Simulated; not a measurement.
Related cells compared by their Bader charge of La.

Cell A: a supercell of 96 sites of HfO2 (P2₁/c) with La on a Hf site (7 O at 2.25–2.45 Å); partly filled levels (a metallic host or states in the gap) with PBE; an odd number of electrons; spin state with PBE: net moment 0.2 μB a cell, k-point mesh 2×2×2.
```xyz
96
Lattice="10.3222 0.0000 -0.0102 0.0000 10.4237 0.0000 -1.7858 0.0000 10.5544" Properties=species:S:1:pos:R:3 pbc="T T T"
Hf     0.7665     2.3799     3.7128
Hf     3.4622     2.8289     1.5414
Hf     3.0336     5.0285     4.1571
Hf     1.2501     0.2292     1.0966
O      1.3678     3.9383     5.0436
O      2.8300     1.3426     0.1268
O      2.3780     1.2723     2.7223
O      1.8892     3.9499     2.4974
O      0.0168     1.7053     1.8327
O      4.2017     3.4736     3.4757
O      4.6549     4.3725     0.8680
O     -0.5135     0.9251     4.4667
Hf    -0.1086     2.3909     9.0228
La     2.6309     2.7376     6.7671
Hf     2.1322     4.9834     9.4706
Hf     0.2913     0.1799     6.3654
O      0.5554     3.8598    10.4660
O      1.7875     1.1920     5.2398
O      1.3507     1.1374     8.0848
O      0.9013     4.0155     7.8970
O     -0.8540     1.7349     7.0897
O      3.4160     3.5192     8.9028
O      3.8079     4.5289     6.0329
O     -1.2980     0.8896     9.7737
Hf     0.7778     7.5867     3.7359
Hf     3.4694     8.0399     1.5355
Hf     3.0010    10.1942     4.1574
Hf     1.2461     5.4275     1.0947
O      1.4298     9.0391     5.1507
O      2.8295     6.5541     0.1106
O      2.3755     6.4958     2.7400
O      1.8853     9.1624     2.5151
O      0.0300     6.9178     1.8303
O      4.2334     8.7058     3.4312
O      4.6706     9.5419     0.8159
O     -0.4400     6.1231     4.4764
Hf    -0.0728     7.5813     9.0010
Hf     2.5778     8.0270     6.7993
Hf     2.1245    10.1826     9.4603
Hf     0.3530     5.4091     6.3756
O      0.5528     9.0763    10.4332
O      1.9249     6.5525     5.3783
O      1.5257     6.4821     8.0213
O      0.9893     9.0997     7.7726
O     -0.8507     6.9060     7.1162
O      3.3405     8.7119     8.7162
O      3.7601     9.5664     6.0809
O     -1.2911     6.0966     9.7469
Hf     5.9387     2.3853     3.7407
Hf     8.6247     2.8414     1.5421
Hf     8.1785     4.9928     4.1749
Hf     6.3916     0.2278     1.0891
O      6.5978     3.8673     5.1576
O      7.9860     1.3406     0.1285
O      7.5128     1.2689     2.7436
O      7.0296     3.9513     2.5227
O      5.1941     1.7260     1.8300
O      9.3689     3.5040     3.4212
O      9.8537     4.3168     0.8000
O      4.7128     0.9076     4.4852
Hf     5.1235     2.3797     9.0695
Hf     7.7303     2.8158     6.8165
Hf     7.3067     4.9997     9.4496
Hf     5.5521     0.1637     6.3573
O      5.7438     3.8906    10.4668
O      7.0759     1.3291     5.3797
O      6.7902     1.2561     8.0721
O      6.1632     3.9642     7.8057
O      4.5650     1.6700     7.2015
O      8.4829     3.4875     8.7243
O      8.9359     4.3207     6.0715
O      3.8521     0.8876     9.7480
Hf     5.9664     7.6086     3.7048
Hf     8.6403     8.0393     1.5193
Hf     8.1654    10.2033     4.1452
Hf     6.4043     5.4421     1.0945
O      6.6013     9.0655     5.1333
O      7.9958     6.5600     0.1051
O      7.5416     6.4768     2.7346
O      7.0552     9.1643     2.4900
O      5.2131     6.9628     1.7928
O      9.3886     8.7147     3.4232
O      9.8547     9.5210     0.7978
O      4.7942     6.1221     4.3974
Hf     5.0643     7.6032     9.0078
Hf     7.7534     8.0093     6.8139
Hf     7.3261    10.1870     9.4493
Hf     5.5343     5.4580     6.3547
O      5.7181     9.0896    10.4211
O      7.1159     6.5588     5.3763
O      6.6642     6.4884     8.0351
O      6.1829     9.1499     7.7904
O      4.3539     6.9917     7.0830
O      8.5280     8.7039     8.7035
O      8.9180     9.5116     6.0559
O      3.8651     6.1187     9.7456
```

Cell B: a supercell of 96 sites of HfO2 (P2₁/c) with La off the lattice sites (8 O at 2.32–2.92 Å and 2 Hf at 2.69–2.73 Å); an odd number of electrons; spin state with PBE: net moment 1.0 μB a cell, k-point mesh 2×2×2.
```xyz
97
Lattice="10.3222 0.0000 -0.0102 0.0000 10.4237 0.0000 -1.7858 0.0000 10.5544" Properties=species:S:1:pos:R:3 pbc="T T T"
Hf     0.7891     2.3887     3.7844
Hf     3.4865     2.8948     1.5328
Hf     2.9746     5.1323     4.1621
Hf     1.2206     0.1970     1.0922
O      1.3963     3.8601     5.2408
O      2.7822     1.3318     0.1859
O      2.5341     1.3773     2.9244
O      1.8687     3.9812     2.5556
O      0.1412     1.7416     1.8297
O      4.4041     3.8287     3.1893
O      4.6912     4.3441     0.7176
O     -0.3897     0.8461     4.4467
Hf    -0.2065     2.3954     9.0914
Hf     2.3305     2.8278     7.1384
Hf     2.1008     5.0504     9.4788
Hf     0.2978     0.2158     6.3743
O      0.5278     3.8714    10.4900
O      1.8906     1.2958     5.4851
O      1.3672     1.2593     8.1495
O      0.8209     4.0447     7.9260
O     -0.8665     1.7417     7.1223
O      3.2878     3.5011     8.8148
O      3.6370     4.5069     6.2405
O     -1.3415     0.8674     9.7575
Hf     0.7524     7.6089     3.7305
Hf     3.4814     8.0208     1.5215
Hf     3.0639    10.0902     4.1576
Hf     1.2196     5.4422     1.0958
O      1.4236     9.0551     5.1575
O      2.8100     6.5480     0.1065
O      2.3317     6.5245     2.7176
O      1.8862     9.2001     2.5104
O      0.0109     6.9295     1.8171
O      4.1819     8.5674     3.4222
O      4.6603     9.5358     0.8227
O     -0.4224     6.0874     4.4536
Hf    -0.1213     7.5987     8.9941
Hf     2.5564     8.0597     6.8160
Hf     2.1134    10.1978     9.4855
Hf     0.3247     5.4319     6.3662
O      0.5358     9.0680    10.4311
O      1.8913     6.5789     5.3747
O      1.4886     6.5188     8.0111
O      0.9844     9.1754     7.7950
O     -0.8660     6.9256     7.1028
O      3.3155     8.7301     8.7221
O      3.7912     9.5299     6.0504
O     -1.3095     6.0966     9.7327
Hf     6.2262     2.3487     3.4992
Hf     8.7172     2.8119     1.4595
Hf     8.1850     4.9784     4.1665
Hf     6.4032     0.1967     1.0636
O      6.5300     3.8388     5.0999
O      7.9951     1.3446     0.0373
O      7.7090     1.1677     2.6039
O      7.1576     3.9395     2.4267
O      5.2570     1.7656     1.7592
O      9.3776     3.4562     3.4307
O      9.8503     4.3301     0.7678
O      5.0324     0.5452     4.2238
Hf     5.0418     2.3611     8.9980
Hf     7.7008     2.8057     6.7677
Hf     7.2712     4.9995     9.4178
Hf     5.5562     0.1662     6.2934
O      5.7240     3.8747    10.3893
O      7.2391     1.3103     5.3059
O      6.6316     1.2633     7.9586
O      6.1003     3.9337     7.7446
O      4.1618     1.6269     7.2376
O      8.4097     3.4652     8.7188
O      8.8977     4.3299     6.0681
O      3.8345     0.8783     9.7748
Hf     5.9631     7.5664     3.7166
Hf     8.6204     8.0327     1.5148
Hf     8.1809    10.1723     4.1560
Hf     6.3998     5.4268     1.0567
O      6.6300     9.0098     5.1678
O      7.9746     6.5597     0.0942
O      7.5263     6.4503     2.7391
O      7.0244     9.1141     2.5027
O      5.1963     6.9058     1.8005
O      9.3771     8.6863     3.4083
O      9.8181     9.5285     0.7730
O      4.7233     6.1430     4.5116
Hf     5.0372     7.6201     8.9949
Hf     7.7359     8.0137     6.7979
Hf     7.2694    10.1923     9.4128
Hf     5.4616     5.4735     6.3881
O      5.6952     9.0939    10.4163
O      7.0937     6.5171     5.3777
O      6.6272     6.4736     8.0169
O      6.1660     9.1535     7.7888
O      4.3186     7.0131     7.1028
O      8.4942     8.7077     8.6961
O      8.9410     9.5005     6.0538
O      3.8515     6.1263     9.7177
La     3.9785     2.5036     5.0405
```

Computed with an electronic-structure code (plane waves, PAW), the program's default PAW set, cutoff 420 eV. The structures are at rest with PBE, within the held lattices. Neutral cells; Fermi-Dirac smearing of at most 0.05 eV in the solids, energies taken to zero width. Larger cells are relaxed from a start prepared with the learned potential CHGNet till forces fall under 0.03 eV/Å, which some starts already meet. No structure search was made; lower ones may exist. Spin-orbit coupling is left out. Spin states are those reached from the starting moments, not proven ground states. Values are for these cell sizes. A dispersion term ran beside these levels; it doesn't touch the electrons. Electrons of density maxima off the nuclei are shared among the atoms. Mean over the atoms, with the range where they differ; positive means electrons lost.

Task: Give the Bader charge of La (e) at the level PBE, cell by cell.

Result: 
```tsv
cell	PBE
A	2.08
B	1.18
```

With PBE the value of A exceeds that of B by 0.9 e.

The program is a first-principles code.
